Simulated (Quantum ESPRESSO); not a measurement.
# KGeF3 (cubic perovskite type): gap and tunnelling decay against the lattice constant, part 2 of 4

Wanted: energy, gap and decay constants of KGeF3 (cubic perovskite type) over a range of lattice constants.

Quantum ESPRESSO 7.5; plane-wave DFT, PBE, GBRV ultrasoft pseudopotentials.

So far: Starting point; SCF with pw.x, a = 4.164 Å.

The structure was built from a prototype and need not be the compound's stable phase.

## Step 3: Complex bands with pwcond.x, a = 4.164 Å

Level of this step: complex band structure by pwcond; plane-wave DFT, PBE, GBRV ultrasoft pseudopotentials (Quantum ESPRESSO).

ikind = 0 solves one period of the crystal for all kz, real and complex, at each energy and k across. ewind and epsproj trim the two-dimensional plane-wave basis; nz1 sets the subslabs.

a0.cbs.in reads:

```
&inputcond
  outdir = './out'
  prefixl = 'a0.scf'
  band_file = 'a0.cbs'
  ikind = 0
  ewind = 4.0
  epsproj = 1e-05
  nz1 = 7
  energy0 = 9.45
  denergy = -0.35
/
3
  0.00000000 0.00000000 1.00000000
  0.50000000 0.00000000 1.00000000
  0.50000000 0.50000000 1.00000000
31
```

On the command line:

```
OMP_NUM_THREADS=1 mpirun -n 2 pwcond.x -in a0.cbs.in > a0.cbs.out
```

The program printed:

```text
[banner, memory and clock lines left out]
Program PWCOND v.7.5 starts

          URL

     ./out/a0.scf.save/

     IMPORTANT: XC functional enforced from input :
     Exchange-correlation= PBE
                           (   1   4   3   4   0   0   0)
     Any further DFT definition will be discarded
     Please, verify this is what you really want

     Check: negative core charge=   -0.000001
     Reading collected, re-writing distributed wavefunctions

===== INPUT FILE containing the left lead =====

     GEOMETRY:

     lattice parameter (alat)  =       7.8688  a.u.
     the volume                =     487.2241 (a.u.)^3
     the cross section         =      61.9183 (a.u.)^2
     l of the unit cell        =       1.0000 (alat)
     number of atoms/cell      =            5
     number of atomic types    =            3

     crystal axes: (cart. coord. in units of alat)
               a(1) = (  1.0000  0.0000  0.0000 )
               a(2) = (  0.0000  1.0000  0.0000 )
               a(3) = (  0.0000  0.0000  1.0000 )

   Cartesian axes

     site n.     atom                  positions (alat units)
          1        K      tau(  1)=(  0.0000  0.0000  1.0000  )
          2        F      tau(  2)=(  0.5000  0.5000  1.0000  )
          3        Ge     tau(  3)=(  0.5000  0.5000  0.5000  )
          4        F      tau(  4)=(  0.5000  0.0000  0.5000  )
          5        F      tau(  5)=(  0.0000  0.5000  0.5000  )

     nr1s                      =           32
     nr2s                      =           32
     nr3s                      =           32
     nr1sx                     =           32
     nr2sx                     =           32
     nr3sx                     =           32
     nr1                       =           36
     nr2                       =           36
     nr3                       =           36
     nr1x                      =           36
     nr2x                      =           36
     nr3x                      =           36

 _______________________________
  Radii of nonlocal spheres:

     type       ibeta     ang. mom.          radius (alat units)
       K          1         0                    0.2573
       K          2         0                    0.2573
       K          3         1                    0.2573
       K          4         1                    0.2573
       K          5         2                    0.2573
       K          6         2                    0.2573
       F          1         0                    0.1794
       F          2         0                    0.1794
       F          3         1                    0.1794
       F          4         1                    0.1794
       Ge         1         0                    0.2569
       Ge         2         0                    0.2569
       Ge         3         1                    0.2569
       Ge         4         1                    0.2569
       Ge         5         2                    0.2569
       Ge         6         2                    0.2569
----- General information -----

----- Complex band structure calculation -----

     nrx                       =           32
     nry                       =           32
     nz1                       =            7

     energy0               =         9.4E+00
     denergy               =        -3.5E-01
     nenergy               =         31
     ecut2d                =         4.0E+01
     ewind                 =         4.0E+00
     epsproj               =         1.0E-05

     number of k_|| points=    3
                       cryst. coord.
        k(    1) = (   0.0000000   0.0000000), wk =   0.3333333
        k(    2) = (   0.5000000   0.0000000), wk =   0.3333333
        k(    3) = (   0.5000000   0.5000000), wk =   0.3333333
----- Information about left lead -----

     nocros                   =           26
     noins                    =           34
     norb                     =           86
     norbf                    =           86
     nrz                      =           32

      iorb      type   ibeta   ang. mom.   m       position (alat)
        1        1       1        0        1   taunew(   1)=(  0.0000  0.0000  0.0000)
        2        1       2        0        1   taunew(   2)=(  0.0000  0.0000  0.0000)
        3        1       3        1        1   taunew(   3)=(  0.0000  0.0000  0.0000)
        4        1       3        1        2   taunew(   4)=(  0.0000  0.0000  0.0000)
        5        1       3        1        3   taunew(   5)=(  0.0000  0.0000  0.0000)
        6        1       4        1        1   taunew(   6)=(  0.0000  0.0000  0.0000)
        7        1       4        1        2   taunew(   7)=(  0.0000  0.0000  0.0000)
        8        1       4        1        3   taunew(   8)=(  0.0000  0.0000  0.0000)
        9        1       5        2        1   taunew(   9)=(  0.0000  0.0000  0.0000)
       10        1       5        2        2   taunew(  10)=(  0.0000  0.0000  0.0000)
       11        1       5        2        3   taunew(  11)=(  0.0000  0.0000  0.0000)
       12        1       5        2        4   taunew(  12)=(  0.0000  0.0000  0.0000)
       13        1       5        2        5   taunew(  13)=(  0.0000  0.0000  0.0000)
       14        1       6        2        1   taunew(  14)=(  0.0000  0.0000  0.0000)
       15        1       6        2        2   taunew(  15)=(  0.0000  0.0000  0.0000)
       16        1       6        2        3   taunew(  16)=(  0.0000  0.0000  0.0000)
       17        1       6        2        4   taunew(  17)=(  0.0000  0.0000  0.0000)
       18        1       6        2        5   taunew(  18)=(  0.0000  0.0000  0.0000)
       19        2       1        0        1   taunew(  19)=(  0.5000  0.5000  0.0000)
       20        2       2        0        1   taunew(  20)=(  0.5000  0.5000  0.0000)
       21        2       3        1        1   taunew(  21)=(  0.5000  0.5000  0.0000)
       22        2       3        1        2   taunew(  22)=(  0.5000  0.5000  0.0000)
       23        2       3        1        3   taunew(  23)=(  0.5000  0.5000  0.0000)
       24        2       4        1        1   taunew(  24)=(  0.5000  0.5000  0.0000)
       25        2       4        1        2   taunew(  25)=(  0.5000  0.5000  0.0000)
       26        2       4        1        3   taunew(  26)=(  0.5000  0.5000  0.0000)
       27        3       1        0        1   taunew(  27)=(  0.5000  0.5000  0.5000)
       28        3       2        0        1   taunew(  28)=(  0.5000  0.5000  0.5000)
       29        3       3        1        1   taunew(  29)=(  0.5000  0.5000  0.5000)
       30        3       3        1        2   taunew(  30)=(  0.5000  0.5000  0.5000)
       31        3       3        1        3   taunew(  31)=(  0.5000  0.5000  0.5000)
       32        3       4        1        1   taunew(  32)=(  0.5000  0.5000  0.5000)
       33        3       4        1        2   taunew(  33)=(  0.5000  0.5000  0.5000)
       34        3       4        1        3   taunew(  34)=(  0.5000  0.5000  0.5000)
       35        3       5        2        1   taunew(  35)=(  0.5000  0.5000  0.5000)
       36        3       5        2        2   taunew(  36)=(  0.5000  0.5000  0.5000)
       37        3       5        2        3   taunew(  37)=(  0.5000  0.5000  0.5000)
       38        3       5        2        4   taunew(  38)=(  0.5000  0.5000  0.5000)
       39        3       5        2        5   taunew(  39)=(  0.5000  0.5000  0.5000)
       40        3       6        2        1   taunew(  40)=(  0.5000  0.5000  0.5000)
       41        3       6        2        2   taunew(  41)=(  0.5000  0.5000  0.5000)
       42        3       6        2        3   taunew(  42)=(  0.5000  0.5000  0.5000)
       43        3       6        2        4   taunew(  43)=(  0.5000  0.5000  0.5000)
       44        3       6        2        5   taunew(  44)=(  0.5000  0.5000  0.5000)
       45        2       1        0        1   taunew(  45)=(  0.5000  0.0000  0.5000)
       46        2       2        0        1   taunew(  46)=(  0.5000  0.0000  0.5000)
       47        2       3        1        1   taunew(  47)=(  0.5000  0.0000  0.5000)
       48        2       3        1        2   taunew(  48)=(  0.5000  0.0000  0.5000)
       49        2       3        1        3   taunew(  49)=(  0.5000  0.0000  0.5000)
       50        2       4        1        1   taunew(  50)=(  0.5000  0.0000  0.5000)
       51        2       4        1        2   taunew(  51)=(  0.5000  0.0000  0.5000)
       52        2       4        1        3   taunew(  52)=(  0.5000  0.0000  0.5000)
       53        2       1        0        1   taunew(  53)=(  0.0000  0.5000  0.5000)
       54        2       2        0        1   taunew(  54)=(  0.0000  0.5000  0.5000)
       55        2       3        1        1   taunew(  55)=(  0.0000  0.5000  0.5000)
       56        2       3        1        2   taunew(  56)=(  0.0000  0.5000  0.5000)
       57        2       3        1        3   taunew(  57)=(  0.0000  0.5000  0.5000)
       58        2       4        1        1   taunew(  58)=(  0.0000  0.5000  0.5000)
       59        2       4        1        2   taunew(  59)=(  0.0000  0.5000  0.5000)
       60        2       4        1        3   taunew(  60)=(  0.0000  0.5000  0.5000)
       61        1       1        0        1   taunew(  61)=(  0.0000  0.0000  1.0000)
       62        1       2        0        1   taunew(  62)=(  0.0000  0.0000  1.0000)
       63        1       3        1        1   taunew(  63)=(  0.0000  0.0000  1.0000)
       64        1       3        1        2   taunew(  64)=(  0.0000  0.0000  1.0000)
       65        1       3        1        3   taunew(  65)=(  0.0000  0.0000  1.0000)
       66        1       4        1        1   taunew(  66)=(  0.0000  0.0000  1.0000)
       67        1       4        1        2   taunew(  67)=(  0.0000  0.0000  1.0000)
       68        1       4        1        3   taunew(  68)=(  0.0000  0.0000  1.0000)
       69        1       5        2        1   taunew(  69)=(  0.0000  0.0000  1.0000)
       70        1       5        2        2   taunew(  70)=(  0.0000  0.0000  1.0000)
       71        1       5        2        3   taunew(  71)=(  0.0000  0.0000  1.0000)
       72        1       5        2        4   taunew(  72)=(  0.0000  0.0000  1.0000)
       73        1       5        2        5   taunew(  73)=(  0.0000  0.0000  1.0000)
       74        1       6        2        1   taunew(  74)=(  0.0000  0.0000  1.0000)
       75        1       6        2        2   taunew(  75)=(  0.0000  0.0000  1.0000)
       76        1       6        2        3   taunew(  76)=(  0.0000  0.0000  1.0000)
       77        1       6        2        4   taunew(  77)=(  0.0000  0.0000  1.0000)
       78        1       6        2        5   taunew(  78)=(  0.0000  0.0000  1.0000)
       79        2       1        0        1   taunew(  79)=(  0.5000  0.5000  1.0000)
       80        2       2        0        1   taunew(  80)=(  0.5000  0.5000  1.0000)
       81        2       3        1        1   taunew(  81)=(  0.5000  0.5000  1.0000)
       82        2       3        1        2   taunew(  82)=(  0.5000  0.5000  1.0000)
       83        2       3        1        3   taunew(  83)=(  0.5000  0.5000  1.0000)
       84        2       4        1        1   taunew(  84)=(  0.5000  0.5000  1.0000)
       85        2       4        1        2   taunew(  85)=(  0.5000  0.5000  1.0000)
       86        2       4        1        3   taunew(  86)=(  0.5000  0.5000  1.0000)
 ngper, shell number =          193          29
 ngper, n2d =          193         138
---  E-Ef =    9.4500000  k =    0.0000000   0.0000000
---  ie =          1  ik =          1
 Nchannels of the left tip =            3
 Right moving states:
   k1(2pi/a)   k2(2pi/a)   E-Ef (eV)
  -0.3228697  -0.0000000   9.4500000
  -0.3550963   0.0000000   9.4500000
  -0.3550963   0.0000000   9.4500000
 Left moving states:
   k1(2pi/a)   k2(2pi/a)   E-Ef (eV)
   0.3228697  -0.0000000   9.4500000
   0.3550963   0.0000000   9.4500000
   0.3550963   0.0000000   9.4500000

---  E-Ef =    9.1000000  k =    0.0000000   0.0000000
---  ie =          2  ik =          1
 Nchannels of the left tip =            3
 Right moving states:
   k1(2pi/a)   k2(2pi/a)   E-Ef (eV)
  -0.3483279  -0.0000000   9.1000000
  -0.4379607   0.0000000   9.1000000
  -0.4380215   0.0000000   9.1000000
 Left moving states:
   k1(2pi/a)   k2(2pi/a)   E-Ef (eV)
   0.3483280  -0.0000000   9.1000000
   0.4379607   0.0000000   9.1000000
   0.4380215   0.0000000   9.1000000
[... further energies and points left out ...]
---  E-Ef =   -0.7000000  k =    0.5000000   0.5000000
---  ie =         30  ik =          3
 Nchannels of the left tip =            1
 Right moving states:
   k1(2pi/a)   k2(2pi/a)   E-Ef (eV)
   0.3503369  -0.0000000  -0.7000000
 Left moving states:
   k1(2pi/a)   k2(2pi/a)   E-Ef (eV)
  -0.3503369  -0.0000000  -0.7000000

---  E-Ef =   -1.0500000  k =    0.5000000   0.5000000
---  ie =         31  ik =          3
 Nchannels of the left tip =            1
 Right moving states:
   k1(2pi/a)   k2(2pi/a)   E-Ef (eV)
   0.2762511  -0.0000000  -1.0500000
 Left moving states:
   k1(2pi/a)   k2(2pi/a)   E-Ef (eV)
  -0.2762511  -0.0000000  -1.0500000

Note: The following floating-point exceptions are signalling: IEEE_UNDERFLOW_FLAG
Note: The following floating-point exceptions are signalling: IEEE_UNDERFLOW_FLAG
```

It took 3.7 min on 2 MPI ranks of Arm Neoverse N1, shared host; peak memory 0.16 GiB; 7.4 min of CPU time.

K across = (0, 0) in the cell's reciprocal vectors; values within 0.0025 1/Å of each other count once, columns are sorted by size at each energy, a dash where no further value was kept. Im kz of the slowest decaying states against energy, zero at the highest filled level of the SCF mesh:

| energy (eV) | decay 1 (Å⁻¹) | decay 2 (Å⁻¹) | decay 3 (Å⁻¹) |
| --- | --- | --- | --- |
| -1.05 | 0.285 | 0.637 | 0.8 |
| -0.70 | 0.287 | 0.612 | 0.784 |
| -0.35 | 0.284 | 0.583 | 0.764 |
| 0.00 | 0.276 | 0.552 | 0.742 |
| 0.35 | 0.261 | 0.516 | 0.717 |
| 0.70 | 0.239 | 0.475 | 0.689 |
| 1.05 | 0.204 | 0.427 | 0.657 |
| 1.40 | 0.145 | 0.37 | 0.621 |
| 1.75 | 0.296 | 0.579 | 0.628 |
| 2.10 | 0.173 | 0.528 | 0.577 |
| 2.45 | 0.466 | 0.515 | 0.989 |
| 2.80 | 0.163 | 0.385 | 0.434 |
| 3.15 | 0.21 | 0.263 | 0.304 |
| 3.50 | 0.255 | 0.769 | 0.851 |
| 3.85 | 0.288 | 0.634 | 0.778 |
| 4.55 | 0.234 | 0.272 | 0.592 |
| 4.90 | 0.219 | 0.337 | 0.458 |
| 5.25 | 0.226 | 0.4 | 1.21 |
| 5.60 | 0.009 | 0.047 | 0.262 |
| 5.95 | 0.094 | 0.141 | 0.217 |
| 6.30 | 0.116 | 0.299 | 0.314 |
| 6.65 | 0.121 | 0.353 | 0.379 |
| 7.00 | 0.113 | 0.395 | 0.409 |
| 7.35 | 0.09 | 0.419 | 0.428 |
| 7.70 | 0.027 | 0.138 | 0.417 |
| 8.05 | 0.184 | 0.403 | 0.471 |
| 8.40 | 0.183 | 0.378 | 0.473 |
| 8.75 | 0.137 | 0.342 | 0.472 |
| 9.10 | 0.29 | 0.468 | 0.531 |
| 9.45 | 0.213 | 0.461 | 0.543 |

K across = (1/2, 0) in the cell's reciprocal vectors; values within 0.0025 1/Å of each other count once, columns are sorted by size at each energy, a dash where no further value was kept. The Im kz of the slowest decaying states by energy, zero at the highest filled level of the SCF mesh:

```csv
energy (eV),decay 1 (Å⁻¹),decay 2 (Å⁻¹),decay 3 (Å⁻¹)
-1.05,0.17,0.808,0.838
-0.70,0.201,0.776,0.819
-0.35,0.217,0.74,0.796
0.00,0.222,0.698,0.769
0.35,0.219,0.65,0.738
0.70,0.208,0.592,0.7
1.05,0.186,0.515,0.653
1.40,0.149,0.388,0.588
1.75,0.077,0.467,0.76
2.10,0.432,0.71,0.893
2.45,0.504,0.654,0.853
2.80,0.534,0.59,0.809
3.15,0.518,0.546,0.76
3.50,0.435,0.543,0.705
3.85,0.33,0.526,0.641
4.55,0.042,0.464,0.588
4.90,0.192,0.2,0.251
5.25,0.08,0.262,0.275
5.60,0.033,0.15,0.32
5.95,0.274,0.385,0.397
6.30,0.399,0.431,0.471
6.65,0.381,0.462,0.509
7.00,0.333,0.487,0.507
7.35,0.053,0.211,0.485
7.70,0.035,0.114,0.294
8.05,0.139,0.162,0.269
8.40,0.153,0.179,0.323
8.75,0.12,0.178,0.215
9.10,0.161,0.434,0.462
9.45,0.123,0.443,0.488
```

K across = (1/2, 1/2) in the cell's reciprocal vectors; values within 0.0025 1/Å of each other count once, columns are sorted by size at each energy, a dash where no further value was kept. Im kz of the slowest decaying states against energy, zero at the highest filled level of the SCF mesh:

```csv
energy (eV),decay 1 (Å⁻¹),decay 2 (Å⁻¹),decay 3 (Å⁻¹)
-1.05,0.595,1.08,1.10
-0.70,0.555,1.06,1.08
-0.35,0.505,1.02,1.08
0.00,0.443,0.981,1.07
0.35,0.079,0.358,0.94
0.70,0.064,0.222,0.898
1.05,0.855,1.06,1.10
1.40,0.81,1.05,1.09
1.75,0.763,1.04,1.08
2.10,0.208,0.713,1.02
2.45,0.302,0.66,1.01
2.80,0.355,0.602,0.988
3.15,0.387,0.538,0.968
3.50,0.405,0.465,0.944
3.85,0.377,0.412,0.918
4.55,0.392,0.853,0.87
4.90,0.044,0.359,0.812
5.25,0.3,0.762,0.785
5.60,0.17,0.698,0.735
5.95,0.607,0.679,0.781
6.30,0.45,0.614,0.713
6.65,0.071,0.253,0.338
7.00,0.026,0.328,0.414
7.35,0.446,0.555,0.607
7.70,0.545,0.621,0.627
8.05,0.421,0.675,0.705
8.40,0.467,0.721,0.736
8.75,0.486,0.759,0.766
9.10,0.491,0.792,0.796
9.45,0.489,0.82,0.828
```

## Step 4: Self-consistent run, a = 4.297 Å

a1.scf.in reads:

```
&control
  prefix = 'a1.scf'
  outdir = './out'
  pseudo_dir = './pseudo'
  calculation = 'scf'
  tprnfor = .true.
/
&system
  ibrav = 0
  nat = 5
  ntyp = 3
  ecutwfc = 40
  ecutrho = 200
  occupations = 'fixed'
  nbnd = 26
/
&electrons
  conv_thr = 1e-09
  mixing_beta = 0.6
  electron_maxstep = 120
/
ATOMIC_SPECIES
  K   39.0983  k_pbe_v1.4.uspp.F.UPF
  F   18.9984  f_pbe_v1.4.uspp.F.UPF
  Ge  72.6300  ge_pbe_v1.4.uspp.F.UPF
CELL_PARAMETERS angstrom
  4.29700000000000 0.00000000000000 0.00000000000000
  0.00000000000000 4.29700000000000 0.00000000000000
  0.00000000000000 0.00000000000000 4.29700000000000
ATOMIC_POSITIONS crystal
  K   0.000000000000 0.000000000000 0.000000000000
  F   0.500000000000 0.500000000000 0.000000000000
  Ge  0.500000000000 0.500000000000 0.500000000000
  F   0.500000000000 0.000000000000 0.500000000000
  F   0.000000000000 0.500000000000 0.500000000000
K_POINTS automatic
  6 6 6 0 0 0
```

On the command line:

```
OMP_NUM_THREADS=1 mpirun -n 2 pw.x -nk 2 -in a1.scf.in > a1.scf.out
```

The program printed:

```text
[banner, memory and clock lines left out]
Program PWSCF v.7.5 starts
[...]
Message from routine setup:
[...]
number of electrons       =        44.00
     number of Kohn-Sham states=           26
     kinetic-energy cutoff     =      40.0000  Ry
     charge density cutoff     =     200.0000  Ry
[...]
number of k points=    20
[...]
Dense  grid:    25677 G-vectors     FFT dimensions: (  40,  40,  40)
[...]
Starting wfcs are   29 randomized atomic wfcs
[...]
estimated scf accuracy    <       0.40942510 Ry
[...]
estimated scf accuracy    <       0.27334965 Ry
[...]
estimated scf accuracy    <       0.00255959 Ry
[...]
estimated scf accuracy    <       0.00034814 Ry
[...]
estimated scf accuracy    <       0.00000973 Ry
[...]
estimated scf accuracy    <       0.00000034 Ry
[...]
estimated scf accuracy    <       0.00000009 Ry
[...]
estimated scf accuracy    <       0.00000002 Ry
[...]
highest occupied, lowest unoccupied level (ev):     7.2887    8.7487
!    total energy              =    -416.85757250 Ry
     estimated scf accuracy    <          2.8E-10 Ry
[...]
one-electron contribution =    -244.09358309 Ry
     hartree contribution      =     150.97059038 Ry
     xc contribution           =     -95.54126566 Ry
     ewald contribution        =    -228.19331414 Ry
     convergence has been achieved in   9 iterations
[...]
Total force =     0.000000     Total SCF correction =     0.000000
[...]
```

The job ended after 23 s (2 MPI ranks; peak memory 0.19 GiB).

Numbers from this step:

| Item | Value |
| --- | --- |
| free energy | -5671.6362 eV |
| valence top, on the run's zero | 7.289 eV |
| conduction bottom, on the run's zero | 8.749 eV |
| gap by band count | 1.460 eV |

(Continued in part 3 of 4.)

[Logs are printed without paths, hosts, clocks, repeated set-up lines and the standing remarks that a program may print on its own settings, such as how far it seeks lower states.]

[Hosts, paths, dates, database ids (printed as entryN), source tags and the programs' standing remarks are cut or masked in the printed files.]

[Maps of the electrostatic potential energy from the unnamed code leave out the sawtooth potential of an applied field or a dipole correction, so their vacuum need not be flat; planar profiles and work functions include it.]
